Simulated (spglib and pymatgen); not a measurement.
Space group P6₃/mmc (No. 194); a = b = 2.531 Å, c = 8.262 Å, α = β = 90.00°, γ = 120.00°

| atom | site | symmetry | x | y | z |
|---|---|---|---|---|---|
| Cu | 2a | -3m. | 0.0000 | 0.0000 | 0.0000 |
| Cu | 2c | -6m2 | 0.3333 | 0.6667 | 0.2500 |

Generate every atomic position in the conventional cell.

4 atoms, in fractional coordinates:

```
atom       x       y       z
----  ------  ------  ------
Cu    0.0000  0.0000  0.0000
Cu    0.0000  0.0000  0.5000
Cu    0.3333  0.6667  0.2500
Cu    0.6667  0.3333  0.7500
```

Structure: Materials Project mp-989695, relaxed with DFT. (spglib and pymatgen; tolerance 0.01 Å.)
